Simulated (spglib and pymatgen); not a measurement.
## Y(Fe₂Si)₂ in P4₂/mnm

Space group P4₂/mnm (No. 136); a = b = 7.0846 Å, c = 3.7599 Å, α = β = γ = 90.00°

| atom | site | symmetry | x | y | z |
|---|---|---|---|---|---|
| Y | 2b | m.mm | 0.0000 | 0.0000 | 0.5000 |
| Fe | 8i | m.. | 0.0857 | 0.3543 | 0.0000 |
| Si | 4g | m.2m | 0.2809 | 0.2809 | 0.5000 |

Task: Decompose the zone-centre vibrations into irreducible representations and say which are IR or Raman active.

Result: Point group 4/mmm, 14 atoms in the primitive cell, 42 modes. Γ = 3A1g + 3A2g + 3B1g + 3B2g + 3Eg + A1u + 3A2u + 3B1u + B2u + 8Eu. Acoustic: A2u + Eu. IR active: 2A2u + 7Eu. Raman active: 3A1g + 3B1g + 3B2g + 3Eg. Silent: 3A2g + A1u + 3B1u + B2u. (Labels as in phonopy's character tables, standard setting.)

The structure is the DFT-relaxed one (GGA, GGA+U or r2SCAN) of Materials Project entry mp-1104575. By spglib and pymatgen, symprec 0.01 Å.
